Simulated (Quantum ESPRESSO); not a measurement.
Field gradients of K3SbBr6 from a PBE PAW density (pw.x of a modified build of Quantum ESPRESSO, JTH datasets) with the all-electron reconstruction of Petrilli and co-workers, 20 Ha, k-mesh 4×4×4 through Γ:

```yaml
crystal:
  lattice:
    - [0.00000, 5.93381, 5.93381]
    - [5.93381, 0.00000, 5.93381]
    - [5.93381, 5.93381, 0.00000]
  atoms:
    - { symbol: K, position: [0.75000, 0.75000, 0.75000] }
    - { symbol: K, position: [0.25000, 0.25000, 0.25000] }
    - { symbol: K, position: [0.50000, 0.50000, 0.50000] }
    - { symbol: Sb, position: [0.00000, 0.00000, 0.00000] }
    - { symbol: Br, position: [0.76353, 0.23647, 0.23647] }
    - { symbol: Br, position: [0.23647, 0.76353, 0.76353] }
    - { symbol: Br, position: [0.23647, 0.76353, 0.23647] }
    - { symbol: Br, position: [0.76353, 0.23647, 0.76353] }
    - { symbol: Br, position: [0.23647, 0.23647, 0.76353] }
    - { symbol: Br, position: [0.76353, 0.76353, 0.23647] }
```
Geometry: a computed entry of the Materials Project; it was not checked against measured cells. It is K3SbBr6 in Fm-3m; whether this form has been observed was not checked. Stability against distortions was not tested.

Vzz is the sum of three terms, each taken along its main axis: the smooth valence density, the ions (nucleus and frozen core) with the augmentation charges of all other spheres, and the all-electron minus smooth density in the atom's own sphere. The split hangs on the datasets.  Cores are frozen. Against all-electron runs on small test molecules, this scheme's |Vzz| missed by −5 % on Br.

```csv
site,smooth valence density,ions and other spheres,own sphere,Vzz (a.u.)
"Br (atoms 5, 6, 7, 8, 9, 10)",-0.097,0.155,[?],[?]
```

**Question.** What belongs in the gaps?

**Answer.** 
- Br (atoms 5, 6, 7, 8, 9, 10), own sphere: 2.167
- Br (atoms 5, 6, 7, 8, 9, 10), Vzz (a.u.): 2.225
